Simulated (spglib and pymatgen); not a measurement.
Consider the following.

```xyz
28
Lattice="1.6237 -6.6193 0.0000 1.6237 6.6193 0.0000 0.0000 0.0000 17.0626" Properties=species:S:1:pos:R:3 pbc="T T T"
V      1.6237    -3.1137     2.7249
V      1.6237     3.1137    14.3377
V      1.6237     3.1137    11.2562
V      1.6237    -3.1137     5.8064
V      1.6237    -0.4276     2.0219
V      1.6237     0.4276    15.0407
V      1.6237     0.4276    10.5532
V      1.6237    -0.4276     6.5094
V      1.6237    -2.2400    16.6105
V      1.6237     2.2400     0.4522
V      1.6237     2.2400     8.0792
V      1.6237    -2.2400     8.9835
V      0.0000     0.0000     0.0000
V      0.0000     0.0000     8.5313
V      1.6237     5.8038    12.7970
V      1.6237    -5.8038     4.2657
P      1.6237    -5.3100     1.9912
P      1.6237     5.3100    15.0714
P      1.6237     5.3100    10.5225
P      1.6237    -5.3100     6.5401
P      1.6237    -4.5448    15.7539
P      1.6237     4.5448     1.3087
P      1.6237     4.5448     7.2226
P      1.6237    -4.5448     9.8400
P      1.6237    -2.6278    12.7970
P      1.6237     2.6278     4.2657
P      1.6237     1.0445    12.7970
P      1.6237    -1.0445     4.2657
```

Problem. Determine the space group and list the independent atoms.

Solution. Orthorhombic, point group mmm, Pearson symbol oS56; the primitive cell holds 28 atoms. Sites, in one of the equivalent choices of origin:

Space group Cmcm (No. 63); a = 3.247 Å, b = 13.239 Å, c = 17.063 Å, α = β = γ = 90.00°

```
atom  site  symmetry       x       y       z
----  ----  --------  ------  ------  ------
V       8f       m..  0.0000  0.7352  0.1597
V       8f       m..  0.0000  0.5323  0.1185
V       8f       m..  0.0000  0.3308  0.0265
V       4a     2/m..  0.0000  0.0000  0.0000
V       4c       m2m  0.0000  0.0616  0.7500
P       8f       m..  0.0000  0.0989  0.6167
P       8f       m..  0.0000  0.1567  0.0767
P       4c       m2m  0.0000  0.3015  0.2500
P       4c       m2m  0.0000  0.5789  0.2500
```

Structure: Materials Project mp-1192783, relaxed with DFT. (spglib and pymatgen; tolerance 0.01 Å.)
